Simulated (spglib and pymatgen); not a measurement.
Space group I-42m (No. 121); a = b = 5.397 Å, c = 10.791 Å, α = β = γ = 90.00°

| atom | site | symmetry | x | y | z |
|---|---|---|---|---|---|
| Zn | 2a | -42m | 0.0000 | 0.0000 | 0.0000 |
| Cu | 4d | -4.. | 0.0000 | 0.5000 | 0.2500 |
| Sn | 2b | -42m | 0.0000 | 0.0000 | 0.5000 |
| S | 8i | ..m | 0.2580 | 0.2580 | 0.3667 |

Q: How many optical modes are there at Γ, of which symmetry, and which show in IR and Raman spectra?

A: Point group -42m, 8 atoms in the primitive cell, 24 modes. Γ = 2A1 + A2 + 2B1 + 5B2 + 7E. Acoustic: B2 + E. IR active: 4B2 + 6E. Raman active: 2A1 + 2B1 + 4B2 + 6E. Silent: A2. (Labels as in phonopy's character tables, standard setting.)

Structure: Materials Project mp-1025500, relaxed with DFT. Analysis: spglib and pymatgen, 0.01 Å.
